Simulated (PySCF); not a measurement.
Gas-phase reaction: 2 GaCl2 + GaH = GaHCl2 + 2 GaCl

Computed with PySCF and rigid-rotor harmonic-oscillator thermochemistry at 1 bar. † marks an energy on the PBE0/def2-TZVP geometry and frequencies; other levels use their own. CCSD(T) freezes the core. 6-31G* has spherical d functions here. Open shells (unrestricted): GaCl2 (multiplicity 2); the rest are closed-shell singlets. B3LYP is the form with VWN-RPA correlation. Ga: all electrons, no relativistic terms. GaCl2, GaH, GaHCl2: computed as isolated molecules; such fragments, hydroxides, amides, oligomers or adducts are transient or little studied in the gas. CCSD(T) isn't extrapolated to the basis-set limit.

```
level                ΔH°(298 K), kJ
-------------------  --------------
B3LYP/def2-TZVP†               -301
CCSD(T)/def2-TZVPP†      (withheld)
HF/6-31G*                (withheld)
HF/def2-TZVP†            (withheld)
PBE/def2-SVP                   -291
PBE0/def2-SVP†           (withheld)
PBE0/def2-TZVP                 -289
ωB97M-V/def2-TZVP†             -307
```

Task: Complete the blanks.

Result: 
- CCSD(T)/def2-TZVPP†, ΔH°(298 K), kJ: -300
- HF/6-31G*, ΔH°(298 K), kJ: -243
- HF/def2-TZVP†, ΔH°(298 K), kJ: -236
- PBE0/def2-SVP†, ΔH°(298 K), kJ: -290
